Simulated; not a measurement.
# How a calculation on Sr₂C (P1, 6 atoms in the cell) responds to its settings

```yaml
crystal:
  lattice:
    - [5.94221, 0.00000, 0.00000]
    - [0.00000, 5.94221, 0.00000]
    - [0.00000, 0.00000, 5.94221]
  atoms:
    - { symbol: Sr, position: [0.74398, 0.75308, 0.75121] }
    - { symbol: Sr, position: [0.75206, 0.24608, 0.25284] }
    - { symbol: Sr, position: [0.24625, 0.74975, 0.25071] }
    - { symbol: Sr, position: [0.25355, 0.25660, 0.74067] }
    - { symbol: C, position: [0.99481, 0.00005, 0.99714] }
    - { symbol: C, position: [0.50934, 0.49445, 0.50742] }
```

Base run A: PBE, self-consistent single point.

Its settings: kpoints.mp_grid.grid = 5 5 5; hamiltonian.xc = pbe; hamiltonian.pseudopotentials = {kind: paw} (the program's default PAW files); scf.occupations.method = gaussian; scf.occupations.width = 0.1 eV.

The starting cell was generated: these elements placed on a structure prototype, without a prior relaxation; it need not be a known phase or ordering of this composition. Its atoms were displaced at random. The program's pressure includes its estimate of the finite-basis (Pulay) stress.

ΔF is the free energy per atom less that of run A. 

```json
[
 {"run": "A", "kpoints.mp_grid.grid, kpoints.mp_grid.shift": "5 5 5, default", "ΔF (meV/atom)": "0.00", "pressure (GPa)": "0.79", "largest force (eV/Å)": "0.550", "k-points": "63"},
 {"run": "B", "kpoints.mp_grid.grid, kpoints.mp_grid.shift": "2 2 2, default", "ΔF (meV/atom)": "-0.07", "pressure (GPa)": "0.65", "largest force (eV/Å)": "0.555", "k-points": "8"},
 {"run": "C", "kpoints.mp_grid.grid, kpoints.mp_grid.shift": "2 2 2, 0.5 0.5 0.5", "ΔF (meV/atom)": "11.8", "pressure (GPa)": "0.92", "largest force (eV/Å)": "0.561", "k-points": "4"},
 {"run": "D", "kpoints.mp_grid.grid, kpoints.mp_grid.shift": "3 3 3, default", "ΔF (meV/atom)": "0.06", "pressure (GPa)": "0.77", "largest force (eV/Å)": "0.542", "k-points": "14"},
 {"run": "E", "kpoints.mp_grid.grid, kpoints.mp_grid.shift": "3 3 3, 0.5 0.5 0.5", "ΔF (meV/atom)": "7.6", "pressure (GPa)": "0.87", "largest force (eV/Å)": "0.554", "k-points": "14"},
 {"run": "F", "kpoints.mp_grid.grid, kpoints.mp_grid.shift": "4 4 4, default", "ΔF (meV/atom)": "-0.25", "pressure (GPa)": "0.78", "largest force (eV/Å)": "0.551", "k-points": "36"},
 {"run": "G", "kpoints.mp_grid.grid, kpoints.mp_grid.shift": "4 4 4, 0.5 0.5 0.5", "ΔF (meV/atom)": "-3.1", "pressure (GPa)": "0.75", "largest force (eV/Å)": "0.550", "k-points": "32"},
 {"run": "H", "kpoints.mp_grid.grid, kpoints.mp_grid.shift": "5 5 5, 0.5 0.5 0.5", "ΔF (meV/atom)": "-2.7", "pressure (GPa)": "0.77", "largest force (eV/Å)": "0.551", "k-points": "63"},
 {"run": "I", "kpoints.mp_grid.grid, kpoints.mp_grid.shift": "5 5 5, 0 0 0.5", "ΔF (meV/atom)": "-1.20", "pressure (GPa)": "0.78", "largest force (eV/Å)": "0.551", "k-points": "63"}
]
```

Run I against A: The free energy drops by 1.2 meV/atom, the pressure moves little (0.79 to 0.78 GPa) and the largest force moves little (0.550 to 0.551 eV/Å).

Run H against A: The free energy goes down by 2.7 meV/atom, the pressure moves little (0.79 to 0.77 GPa) and the largest force hardly changes (0.550 to 0.551 eV/Å).

Run C against A: The free energy goes up by 11.8 meV/atom, the pressure goes from 0.79 to 0.92 GPa and the largest force goes from 0.550 to 0.561 eV/Å.

Keys are those of the program.
